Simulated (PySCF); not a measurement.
Gas-phase reaction: TeO2 + 6 F + 4 N = TeF6 + 2 N2O

Computed with PySCF (xtb for GFN2) and rigid-rotor harmonic-oscillator thermochemistry at 1 bar. † marks an energy on the PBE0/def2-TZVP geometry and frequencies; other levels use their own. CCSD(T) freezes the core. Open shells (unrestricted): F (multiplicity 2), N (multiplicity 4); the rest are closed-shell singlets. GFN2 has no spin-polarisation term. Spin-orbit splitting is ignored; it lowers the true energy and changes the entropy of F. Te: scalar-relativistic def2 core potential, no spin-orbit coupling. CCSD(T) isn't extrapolated to the basis-set limit. Warning, large T1 diagnostic: TeO2 (CCSD(T)/def2-SVP†).

| level | ΔH°(298 K), kJ |
|---|---|
| BLYP/def2-TZVP† | [?] |
| CCSD(T)/def2-SVP† | -3097 |
| GFN2-xTB | -5083 |
| HF/def2-TZVP† | -1685 |
| M06-2X/def2-TZVP† | [?] |
| PBE0/def2-QZVP† | [?] |
| PBE0/def2-TZVP | [?] |
| LDA/def2-TZVP† | -4574 |
| ωB97M-V/def2-TZVP† | -3549 |

### Question
What belongs in the gaps?

### Answer

- BLYP/def2-TZVP†, ΔH°(298 K), kJ: -3651
- M06-2X/def2-TZVP†, ΔH°(298 K), kJ: -3573
- PBE0/def2-QZVP†, ΔH°(298 K), kJ: -3561
- PBE0/def2-TZVP, ΔH°(298 K), kJ: -3534
